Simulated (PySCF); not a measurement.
Gas-phase reaction: 2 ScF3 + 6 Cl → 2 ScCl3 + 3 F2

Energies from PySCF, thermal terms from the rigid-rotor harmonic-oscillator model, ideal gas at 1 bar. † marks an energy on the PBE0/def2-TZVP geometry and frequencies; other levels use their own. MP2 freezes the core. 6-31G* has spherical d functions here. Open shells (unrestricted): Cl (multiplicity 2); the rest are closed-shell singlets. Spin-orbit splitting is ignored; it lowers the true energy and changes the entropy of Cl. MP2 isn't extrapolated to the basis-set limit.

HF/6-31G* gives ΔH°(298 K) = 1059 kJ.

Problem. What do PBE0/def2-SVP†, HF/def2-TZVP†, MP2/def2-SVP† give?

Solution. PBE0/def2-SVP†: 415 kJ; HF/def2-TZVP†: 956 kJ; MP2/def2-SVP†: 596 kJ. For scale, ΔH°(298 K) is 1059 kJ at this level, 405 kJ at ωB97M-V/def2-TZVP†, and runs from 146 to 1059 kJ over the 19 levels computed († marks an energy on the PBE0/def2-TZVP geometry).
